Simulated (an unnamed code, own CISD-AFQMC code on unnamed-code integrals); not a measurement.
C2H2S, SMILES `C=C=S` (charge 0, multiplicity 1).

Cartesian coordinates (Å):
SMILES: C=C=S
```xyz
5

C     -0.6111     0.0059    -0.0090
C      0.6917    -0.0067     0.0101
S      2.2424    -0.0217     0.0329
H     -1.1524     0.9446    -0.0201
H     -1.1705    -0.9221    -0.0140
```
Charge 0, multiplicity 1.

Frozen-core correlation energies in cc-pVDZ at a geometry from PBE0-D3(BJ)/def2-TZVP, on an HF energy of -474.38151 Ha (<S^2> = 0.00). Wave-function levels are from the unnamed code, the walk from an own CISD-AFQMC code on the unnamed code integrals (time step 0.005/Ha, trial state from CCSD amplitudes, largest double 0.11).

```json
[
 {"level": "MP2", "correlation energy (mHa)": "-387.3"},
 {"level": "CCSD", "correlation energy (mHa)": "-413.4"},
 {"level": "CCSD(T)", "correlation energy (mHa)": "-431.7"},
 {"level": "CCSDT(Q)", "correlation energy (mHa)": "-434.0"}
]
```

What correlation energy does phaseless AFQMC give, and where does it lie among these levels?

-432.9 ± 0.4 mHa (one standard error). AFQMC minus each level: MP2 -45.6 mHa, CCSD -19.5 mHa, CCSD(T) -1.2 mHa, CCSDT(Q) +1.2 mHa.
